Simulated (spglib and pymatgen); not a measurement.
CdP2 in P4₃2₁2

Space group P4₃2₁2 (No. 96); a = 5.316 Å, b = 5.316 Å, c = 19.846 Å, α = 90.00°, β = 90.00°, γ = 90.00°

```json
[
 {"atom": "Cd", "site": "8b", "symmetry": "1", "x": "0.1535", "y": "0.3730", "z": "0.2984"},
 {"atom": "P", "site": "8b", "symmetry": "1", "x": "0.4802", "y": "0.4758", "z": "0.1260"},
 {"atom": "P", "site": "8b", "symmetry": "1", "x": "0.2858", "y": "0.1925", "z": "0.1845"}
]
```

Task: Decompose the zone-centre vibrations into irreducible representations and say which are IR or Raman active.

Result: Point group 422, 24 atoms in the primitive cell, 72 modes. Γ = 9A1 + 9A2 + 9B1 + 9B2 + 18E. Acoustic: A2 + E. IR active: 8A2 + 17E. Raman active: 9A1 + 9B1 + 9B2 + 17E. Silent: none. (Labels as in phonopy's character tables, standard setting.)

Coordinates from mp-913 of the Materials Project (computed, not measured). Analysis: spglib and pymatgen, 0.01 Å.
